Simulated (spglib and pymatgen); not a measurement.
Space group I-43m (No. 217); a = 8.764 Å, b = 8.764 Å, c = 8.764 Å, α = 90.00°, β = 90.00°, γ = 90.00°

```tsv
atom	site	symmetry	x	y	z
Al	8c	.3m	0.3941	0.3941	0.3941
Al	24g	..m	0.1890	0.1890	0.4615
Fe	8c	.3m	0.1677	0.1677	0.1677
Fe	12e	2.mm	0.0000	0.0000	0.3590
```

Primitive lattice vectors (Å):
```
-4.3822   4.3822   4.3822
 4.3822  -4.3822   4.3822
 4.3822   4.3822  -4.3822
```

### Question
Compute the reciprocal basis b1, b2, b3 (a_i·b_j = 2π δ_ij).

### Answer
rows in 1/Å:
```
0.0000  0.7169  0.7169
0.7169  0.0000  0.7169
0.7169  0.7169  0.0000
```

Zone volume 0.7369 Å⁻³.

### Question
How many irreducible k-points remain of a Γ-centred 4×4×4 mesh, with time reversal?

### Answer
8 of 64.

Structure: Materials Project mp-1193259, relaxed with DFT. (spglib and pymatgen; tolerance 0.01 Å.)
